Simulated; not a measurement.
Input (RI-MP2/aug-cc-pV(Q+d)Z):
A basis named .json is the Basis Set Exchange file of that set.

Input for the program:
```yaml
crystal:
  periodic: [false, false, false]
  atoms:
    - {symbol: Al, position_ang: [0.00000000, 0.00000000, 0.00000000]}
    - {symbol: H, position_ang: [0.00000000, 0.00000000, 1.54907605]}
    - {symbol: H, position_ang: [-0.00000000, -0.00000000, -1.54907605]}
basis:
  gaussian:
    orbitals: aug-cc-pV_Q+d_Z.json
    fitting: {mean_field: def2-universal-jkfit, correlation: aug-cc-pVQZ-RIFIT.json}
total_charge: 1
magnetization: {spin_polarized: false}
correlation: {method: mp2, electrons: outside_noble_gas}
```

Output:

```
Functional definition: HF
integrals: 0.07 GiB planned
164 factors; integrals over basis functions are off by at most 6.6e0 eV
354 factors; integrals over basis functions are off by at most 4.9e-1 eV
mean field: 0.28 GiB planned
mean field evaluation 1: about -6606.3782 eV, gradient 7.8e0 eV
mean field evaluation 2: about -6606.6764 eV, gradient 2.1e0 eV
mean field evaluation 4: about -6606.7043 eV, gradient 2.1e-1 eV
mean field evaluation 8: about -6606.7046 eV, gradient 1.2e-6 eV
mean field -6606.70456565 eV, -242.7919146024 hartree, gradient 1.2e-6 eV, S^2 0.000000; 0 other end points of the search recorded, 0 dependent functions left out
5 core orbitals not correlated
reference -6606.70456565 eV, -242.7919146024 hartree; 2, 2 occupied and 174, 174 virtual orbitals, 354 factors
second order -1.77292197 eV of doubles, -0.00000000 eV of singles
Total energy: -6608.47748762 eV, -242.8570682832 hartree
```
